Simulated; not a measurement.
What each level gives and costs: CsHS (P1, 12 atoms in the cell)

Cell: a = 7.4510 Å, b = 7.4510 Å, c = 7.4510 Å, α = 112.21°, β = 112.21°, γ = 104.11°.

Program: an electronic-structure code, default PAW files made with PBE; each row names its functional.

Base settings: basis.ecutwfc = 420 eV; kpoints.mp_grid.grid = 2 2 2; hamiltonian.xc = pbe0; hamiltonian.pseudopotentials = {kind: paw} (the program's default PAW files); scf.occupations.method = fermi_dirac; scf.occupations.width = 0.02 eV.

Differences are taken from PBE0, a reference of convenience: it is no measurement, and no ranking of the functionals follows.

Core times come from one kind of shared machine and are given to one figure; runs under 30 s give none.

The starting cell comes from a database of computed structures (which also holds hypothetical and non-ambient phases and stackings), without a prior relaxation at this level. Its atoms were displaced at random from the sites of space group no. 87. In the base run, forces exceed 1 eV/Å. The program's pressure includes its estimate of the finite-basis (Pulay) stress.

```csv
level,gap on the mesh less reference (eV),pressure less reference (GPa),largest difference in the force on any atom (eV/Å),core time / reference (rough)
PBEsol,-1.965,-0.75,0.471,–
HSE06,-0.733,0.07,0.008,1
PBE0,0.000,0.00,0.000,1
```

PBEsol ran in under 30 s, against roughly 200 s for PBE0.

Keys are those of the program.
